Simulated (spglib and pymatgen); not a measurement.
## ZnH3CNO3 in Pna2₁

Space group Pna2₁ (No. 33); a = 9.3543 Å, b = 7.4940 Å, c = 5.3238 Å, α = 90.00°, β = 90.00°, γ = 90.00°

```
atom  site  symmetry       x       y       z
----  ----  --------  ------  ------  ------
Zn      4a         1  0.3525  0.3250  0.2577
H       4a         1  0.1118  0.5455  0.0513
H       4a         1  0.0379  0.3589  0.4577
H       4a         1  0.0596  0.7331  0.1840
C       4a         1  0.1191  0.1481  0.0170
N       4a         1  0.0639  0.6655  0.0171
O       4a         1  0.0154  0.8862  0.4869
O       4a         1  0.1572  0.2880  0.1410
O       4a         1  0.2139  0.0467  0.9210
```

**Question.** Decompose the zone-centre vibrations into irreducible representations and say which are IR or Raman active.

**Answer.** Point group mm2, 36 atoms in the primitive cell, 108 modes. Γ = 27A1 + 27A2 + 27B1 + 27B2. Acoustic: A1 + B1 + B2. IR active: 26A1 + 26B1 + 26B2. Raman active: 26A1 + 27A2 + 26B1 + 26B2. Silent: none. (Labels as in phonopy's character tables, standard setting.)

The structure is the DFT-relaxed one (GGA, GGA+U or r2SCAN) of Materials Project entry mp-604229. By spglib and pymatgen, symprec 0.01 Å.
